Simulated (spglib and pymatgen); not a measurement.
# ZnGaPS: one structure

An unreduced description of a crystal follows.

```cif
data_GaPSZn
_chemical_formula_sum 'Ga1 P1 S1 Zn1'
_space_group_name_H-M_alt 'P 1'
_space_group_IT_number 1
_cell_length_a 19.01182
_cell_length_b 12.87077
_cell_length_c 6.72113
_cell_angle_alpha 16.767
_cell_angle_beta 19.458
_cell_angle_gamma 10.018
loop_
_space_group_symop_operation_xyz
  'x, y, z'
loop_
_atom_site_label
_atom_site_type_symbol
_atom_site_fract_x
_atom_site_fract_y
_atom_site_fract_z
_atom_site_occupancy
Ga1 Ga 0.01861 0.25630 0.58229 1
P1 P 0.39155 0.25630 0.58229 1
S1 S 0.89378 0.25630 0.58229 1
Zn1 Zn 0.51598 0.25630 0.58229 1
```

Problem. Reduce this cell to its standard setting and name the space group.

Solution. Trigonal, point group 3m, Pearson symbol hR4; the primitive cell holds 4 atoms. Sites, in one of the equivalent choices of origin:

Space group R3m, hexagonal axes (No. 160); a = b = 3.8778 Å, c = 19.0118 Å, α = β = 90.00°, γ = 120.00°

```tsv
atom	site	symmetry	x	y	z
Zn	3a	3m	0.0000	0.0000	0.0015
Ga	3a	3m	0.0000	0.0000	0.4989
P	3a	3m	0.0000	0.0000	0.1259
S	3a	3m	0.0000	0.0000	0.6237
```

Structure: Materials Project mp-1215443, relaxed with DFT. (spglib and pymatgen; tolerance 0.01 Å.)
